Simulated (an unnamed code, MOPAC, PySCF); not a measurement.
Isomers of CH6O2Si. Isolated molecules, 0 K electronic values unless said otherwise. One relaxed conformer stands for each flexible species; it need not be the lowest. Strings in code marks are SMILES.

Quantity: vertical ionisation energy (energy after one electron is removed minus that of the parent at the parent's geometry), in eV.

Level 1: frozen-core MP2/cc-pVTZ // B3LYP-D3(BJ)/def2-TZVP (unnamed code)
Level 2: PBE/6-31G* // B3LYP-D3(BJ)/def2-TZVP (PySCF)
Level 3: minus the HOMO energy of PM6 // B3LYP-D3(BJ)/def2-TZVP (MOPAC)
Level 4: minus the HOMO energy of PM7 // B3LYP-D3(BJ)/def2-TZVP (MOPAC)

```
species                                                     level 2  level 3  level 4
----------------------------------------------------------  -------  -------  -------
`CO[SiH2]O` (C–O–Si–O torsion -165°, O–Si–O–H torsion 55°)     9.69    10.63    10.80
`OCO[SiH3]` (H–O–C–O torsion -66°, O–C–O–Si torsion -57°)      9.87    11.03    11.19
```

Task: What does level 1 give for each?

Result: 
- `CO[SiH2]O` (C–O–Si–O torsion -165°, O–Si–O–H torsion 55°): 11.24
- `OCO[SiH3]` (H–O–C–O torsion -66°, O–C–O–Si torsion -57°): 11.57
